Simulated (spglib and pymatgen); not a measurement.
A powder of TmN is cubic.

Simulated powder pattern, Cu Kα, λ = 1.54184 Å (kinematic, ideal powder, no thermal factors, no anomalous dispersion; the 18 strongest lines at most, above 1 %, up to 2θ = 90°):

| 2θ (°) | I/Imax (%) |
|---|---|
| 32.40 | 100 |
| 37.59 | 70 |
| 54.21 | 48 |
| 64.59 | 45 |
| 67.84 | 16 |
| 80.24 | 7.6 |
| 89.20 | 20 |

Question: What lattice and cell parameters give these lines?

Answer: With 1/d² = (h² + k² + l²)/a², the values of sin²θ stand in the ratios 3 : 4 : 8 : 11 : 12 : 16 : 19. Centring F, a = b = c = 4.786 Å, α = β = γ = 90.00°. Lines: 32.40° (111), 37.59° (200), 54.21° (220), 64.59° (311), 67.84° (222), 80.24° (400), 89.20° (331). The structure behind the pattern has space group Fm-3m (No. 225); the lines alone need not fix it.

Structure: Materials Project mp-1975, relaxed with DFT. (spglib and pymatgen; tolerance 0.01 Å.)
